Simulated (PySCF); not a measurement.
Gas-phase reaction: 6 CH3CHO (ethanal) = C2H2 (acetylene) + 6 HCHO (formaldehyde) + C4H10 (isobutane)

Computed with PySCF and rigid-rotor harmonic-oscillator thermochemistry at 1 bar. Table values come from the NASA 1993 polynomials. † marks an energy on the PBE0/def2-TZVP geometry and frequencies; other levels use their own. All species are closed-shell singlets.

ωB97M-V/def2-TZVP† gives ΔH°(298 K) = 457.4 kJ.

Problem. What does PBE/def2-SVP give, and where does the table lie?

Solution. PBE/def2-SVP: 513.9 kJ. Table: 438.9 kJ.
